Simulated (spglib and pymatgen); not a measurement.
Te2Os: one structure

```cif
data_Os4Te8
_chemical_formula_sum 'Te8 Os4'
_space_group_name_H-M_alt 'Pa-3'
_space_group_IT_number 205
_space_group_name_Hall '-P 2ac 2ab 3'
_cell_length_a 6.43901
_cell_length_b 6.43901
_cell_length_c 6.43901
_cell_angle_alpha 90.000
_cell_angle_beta 90.000
_cell_angle_gamma 90.000
loop_
_atom_site_label
_atom_site_type_symbol
_atom_site_symmetry_multiplicity
_atom_site_Wyckoff_symbol
_atom_site_fract_x
_atom_site_fract_y
_atom_site_fract_z
_atom_site_occupancy
Te1 Te 8 c 0.37292 0.37292 0.37292 1
Os1 Os 4 a 0.00000 0.00000 0.00000 1
```

### Question
List the strongest reflections for Mo Kα radiation (λ = 0.71073 Å).

### Answer
Simulated powder pattern, Mo Kα, λ = 0.71073 Å (kinematic, ideal powder, no thermal factors, no anomalous dispersion; the 30 strongest lines at most, above 1 %, up to 2θ = 45°):

| 2θ (°) | d (Å) | I/Imax (%) | hkl |
|---|---|---|---|
| 10.97 | 3.718 | 24 | (111) |
| 12.67 | 3.220 | 40 | (200) |
| 14.18 | 2.880 | 57 | (210) |
| 15.54 | 2.629 | 44 | (211) |
| 17.96 | 2.277 | 36 | (220) |
| 21.09 | 1.941 | 100 | (311) |
| 22.04 | 1.859 | 14 | (222) |
| 22.96 | 1.786 | 14 | (302) |
| 23.83 | 1.721 | 27 | (312)+(321) |
| 27.84 | 1.477 | 6.0 | (331) |
| 28.58 | 1.440 | 21 | (420)+(402) |
| 29.30 | 1.405 | 15 | (421) |
| 30.00 | 1.373 | 6.7 | (332) |
| 31.37 | 1.314 | 15 | (422) |
| 33.33 | 1.239 | 34 | (511)+(333) |
| 34.58 | 1.196 | 13 | (423)+(502) |
| 35.19 | 1.176 | 8.1 | (521)+(512) |
| 36.38 | 1.138 | 24 | (440) |
| 38.11 | 1.088 | 5.6 | (531)+(513) |
| 38.68 | 1.073 | 9.7 | (442)+(600) |
| 39.23 | 1.059 | 2.9 | (610) |
| 39.78 | 1.045 | 8.1 | (523)+(611) |
| 40.86 | 1.018 | 6.5 | (620)+(602) |
| 42.43 | 0.982 | 12 | (533) |
| 42.95 | 0.971 | 5.6 | (622) |
| 43.46 | 0.960 | 6.3 | (542)+(630) |
| 43.96 | 0.949 | 3.8 | (631)+(613) |

Structure: Materials Project mp-2142, relaxed with DFT. Worked out with spglib and pymatgen to 0.01 Å.
